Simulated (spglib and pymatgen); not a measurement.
## SmAl3Cu in I4mm

Space group I4mm (No. 107); a = b = 4.175 Å, c = 10.600 Å, α = β = γ = 90.00°

```json
[
 {"atom": "Sm", "site": "2a", "symmetry": "4mm", "x": "0.0000", "y": "0.0000", "z": "0.9932"},
 {"atom": "Al", "site": "4b", "symmetry": "2mm.", "x": "0.0000", "y": "0.5000", "z": "0.2417"},
 {"atom": "Al", "site": "2a", "symmetry": "4mm", "x": "0.0000", "y": "0.0000", "z": "0.4005"},
 {"atom": "Cu", "site": "2a", "symmetry": "4mm", "x": "0.0000", "y": "0.0000", "z": "0.6230"}
]
```

Task: What layers does a cut along (101) meet, and what is the surface unit cell?

Result: Surface mesh 4.175 Å × 6.067 Å, angle 110.1°, area 23.78 Å². The stacking repeats (up to a lateral shift) every 3.885 Å. Layers (atoms within 0.1 Å grouped), per mesh:

```json
[
 {"layer": "1", "height (Å)": "0.00", "atoms": "Sm", "gap to next (Å)": "0.97"},
 {"layer": "2", "height (Å)": "0.97", "atoms": "Al", "gap to next (Å)": "0.62"},
 {"layer": "3", "height (Å)": "1.58", "atoms": "Al", "gap to next (Å)": "0.86"},
 {"layer": "4", "height (Å)": "2.45", "atoms": "Cu", "gap to next (Å)": "0.46"},
 {"layer": "5", "height (Å)": "2.91", "atoms": "Al", "gap to next (Å)": "0.98"}
]
```

The structure is the DFT-relaxed one (GGA, GGA+U or r2SCAN) of Materials Project entry mp-1219105. Analysis: spglib and pymatgen, 0.01 Å.
